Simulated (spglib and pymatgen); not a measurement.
```yaml
crystal:
  lattice:
    - [3.90483, 0.00000, 0.00000]
    - [0.00000, 3.90483, 0.00000]
    - [0.00000, 0.00000, 13.05860]
  atoms:
    - { symbol: Ba, position: [0.50000, 0.50000, 0.22991] }
    - { symbol: Ba, position: [0.50000, 0.50000, 0.77009] }
    - { symbol: Ca, position: [0.50000, 0.50000, 0.50000] }
    - { symbol: Cu, position: [0.00000, 0.00000, 0.38509] }
    - { symbol: Cu, position: [0.00000, 0.00000, 0.61491] }
    - { symbol: Hg, position: [0.00000, 0.00000, 0.00000] }
    - { symbol: O, position: [0.00000, 0.00000, 0.84585] }
    - { symbol: O, position: [0.00000, 0.00000, 0.15415] }
    - { symbol: O, position: [0.50000, 0.00000, 0.62107] }
    - { symbol: O, position: [0.50000, 0.00000, 0.37893] }
    - { symbol: O, position: [0.00000, 0.50000, 0.62107] }
    - { symbol: O, position: [0.00000, 0.50000, 0.37893] }
```

Question: Convert this structure to an XYZ file.

Answer: 
```xyz
12
Lattice="3.9048 0.0000 0.0000 0.0000 3.9048 0.0000 0.0000 0.0000 13.0586" Properties=species:S:1:pos:R:3 pbc="T T T"
Ba     1.9524     1.9524     3.0023
Ba     1.9524     1.9524    10.0563
Ca     1.9524     1.9524     6.5293
Cu     0.0000     0.0000     5.0287
Cu     0.0000     0.0000     8.0299
Hg     0.0000     0.0000     0.0000
O      0.0000     0.0000    11.0456
O      0.0000     0.0000     2.0130
O      1.9524     0.0000     8.1103
O      1.9524     0.0000     4.9483
O      0.0000     1.9524     8.1103
O      0.0000     1.9524     4.9483
```

Structure: Materials Project mp-6879, relaxed with DFT. Worked out with spglib and pymatgen to 0.01 Å.
